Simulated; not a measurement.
HfS2: a form to analyse

Input:

```xyz
3
Lattice="1.8261 1.0543 7.0122 -1.8261 1.0543 7.0122 0.0000 -2.1086 7.0122" Properties=species:S:1:pos:R:3 pbc="T T T"
Hf     1.8261     1.0543     7.0122
S      0.0000     0.0000     5.5658
S      0.0000     0.0000    15.4707
```

Question: What is the symmetry of this crystal? Give space group, standard cell and sites.

Answer: Trigonal, point group -3m, Pearson symbol hR3; the primitive cell holds 3 atoms. Sites, in one of the equivalent choices of origin:

Space group R-3m, hexagonal axes (No. 166); a = b = 3.6522 Å, c = 21.0365 Å, α = β = 90.00°, γ = 120.00°

```
atom  site  symmetry       x       y       z
----  ----  --------  ------  ------  ------
Hf      3a       -3m  0.0000  0.0000  0.0000
S       6c        3m  0.0000  0.0000  0.2646
```

The structure was relaxed: PBE, not spin-polarised, no dispersion term. This is a model phase: the elements were set into a structure type, and it need not exist. By spglib and pymatgen, symprec 0.01 Å.
